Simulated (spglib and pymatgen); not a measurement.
**RbLa(WO4)2: a form to analyse**

```yaml
crystal:
  lattice:
    - [5.28128, -5.49712, 0.00000]
    - [5.28128, 5.49712, 0.00000]
    - [-4.48815, 0.00000, 6.32598]
  atoms:
    - { symbol: Rb, position: [0.31400, 0.31400, 0.46650] }
    - { symbol: Rb, position: [0.68600, 0.68600, 0.53350] }
    - { symbol: La, position: [0.70130, 0.29870, 0.00000] }
    - { symbol: La, position: [0.29870, 0.70130, 0.00000] }
    - { symbol: W, position: [0.20110, 0.20110, 0.93170] }
    - { symbol: W, position: [0.79890, 0.79890, 0.06830] }
    - { symbol: W, position: [0.16110, 0.83890, 0.50000] }
    - { symbol: W, position: [0.83890, 0.16110, 0.50000] }
    - { symbol: O, position: [0.98480, 0.98480, 0.65270] }
    - { symbol: O, position: [0.01520, 0.01520, 0.34730] }
    - { symbol: O, position: [0.03820, 0.29120, 0.05090] }
    - { symbol: O, position: [0.96180, 0.70880, 0.94910] }
    - { symbol: O, position: [0.70880, 0.96180, 0.94910] }
    - { symbol: O, position: [0.29120, 0.03820, 0.05090] }
    - { symbol: O, position: [0.58160, 0.58160, 0.90560] }
    - { symbol: O, position: [0.41840, 0.41840, 0.09440] }
    - { symbol: O, position: [0.65700, 0.91040, 0.26630] }
    - { symbol: O, position: [0.34300, 0.08960, 0.73370] }
    - { symbol: O, position: [0.08960, 0.34300, 0.73370] }
    - { symbol: O, position: [0.91040, 0.65700, 0.26630] }
    - { symbol: O, position: [0.30640, 0.78340, 0.35590] }
    - { symbol: O, position: [0.69360, 0.21660, 0.64410] }
    - { symbol: O, position: [0.21660, 0.69360, 0.64410] }
    - { symbol: O, position: [0.78340, 0.30640, 0.35590] }
```

Compute the reciprocal basis b1, b2, b3 (a_i·b_j = 2π δ_ij).

rows in 1/Å:
```
 0.5949  -0.5715   0.4220
 0.5949   0.5715   0.4220
 0.0000   0.0000   0.9932
```

Zone volume 0.6753 Å⁻³.

How many irreducible k-points remain of a Γ-centred 7×7×7 mesh, with time reversal?

100 of 343.

Structure: Materials Project mp-18605, relaxed with DFT. By spglib and pymatgen, symprec 0.01 Å.
